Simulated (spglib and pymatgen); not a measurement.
An unreduced description of a crystal follows.

```xyz
28
Lattice="12.6124 -0.1350 0.7792 -0.1253 8.4753 3.8801 -3.9072 6.2849 8.7523" Properties=species:S:1:pos:R:3 pbc="T T T"
Bi    10.9447     8.9616     6.0788
Bi     7.3781     6.4641     6.4978
Bi     0.8048     7.5423     6.9188
Bi     4.3714    10.0398     6.4998
Cu     7.3385     8.9158     7.9840
Cu     4.6227     5.9692     8.2427
Cu    -2.2202     8.2588     9.7458
Cu    -2.4247     6.1896     7.3449
Cu    11.0313     6.2667     4.9555
Cu     0.7182    10.2372     8.0421
Cu     3.3448     8.3444     9.6272
Cu     4.4110     7.5882     5.0136
K      9.8737    11.4666     9.2903
K      1.8757     5.0373     3.7073
K      2.0159    11.7830    11.4373
K      5.8263    11.0059    10.3125
S      2.8943    10.4335     8.6402
S      2.2289     8.1699     4.7672
S     -0.4592     9.7762     9.9428
S      5.6442     7.8922     9.1575
S      4.9324     5.6159     5.9382
S      8.3014    13.0127    11.8071
S     -0.1190     2.6668     2.3157
S      8.8552     6.0704     4.3574
S      2.3234     6.4213     8.7123
S     -0.6187     5.4967     6.0227
S      9.5205     8.3340     8.2304
S      6.9424     2.4127     3.1794
```

### Question
Find the space group, the conventional cell and the occupied Wyckoff positions.

### Answer
Triclinic, point group -1, Pearson symbol aP28; the primitive cell holds 28 atoms. Sites, in one of the equivalent choices of origin:

Space group P-1 (No. 2); a = 6.5452 Å, b = 9.3221 Å, c = 10.7388 Å, α = 90.64°, β = 90.63°, γ = 90.76°

| atom | site | symmetry | x | y | z |
|---|---|---|---|---|---|
| K | 2i | 1 | 0.7912 | 0.0654 | 0.1254 |
| K | 2i | 1 | 0.2986 | 0.0705 | 0.3727 |
| Cu | 2i | 1 | 0.5064 | 0.3733 | 0.1703 |
| Cu | 2i | 1 | 0.0177 | 0.2303 | 0.6416 |
| Cu | 2i | 1 | 0.0709 | 0.3525 | 0.9601 |
| Cu | 2i | 1 | 0.5725 | 0.3469 | 0.5448 |
| Bi | 2i | 1 | 0.4647 | 0.6782 | 0.1526 |
| Bi | 2i | 1 | 0.0262 | 0.5436 | 0.6506 |
| S | 2i | 1 | 0.1138 | 0.8112 | 0.1677 |
| S | 2i | 1 | 0.3609 | 0.1921 | 0.6558 |
| S | 2i | 1 | 0.3412 | 0.2183 | 0.0427 |
| S | 2i | 1 | 0.3759 | 0.4234 | 0.3608 |
| S | 2i | 1 | 0.8418 | 0.4208 | 0.1214 |
| S | 2i | 1 | 0.1571 | 0.7809 | 0.5421 |

The structure is the DFT-relaxed one (GGA, GGA+U or r2SCAN) of Materials Project entry mp-1194436. Analysis: spglib and pymatgen, 0.01 Å.
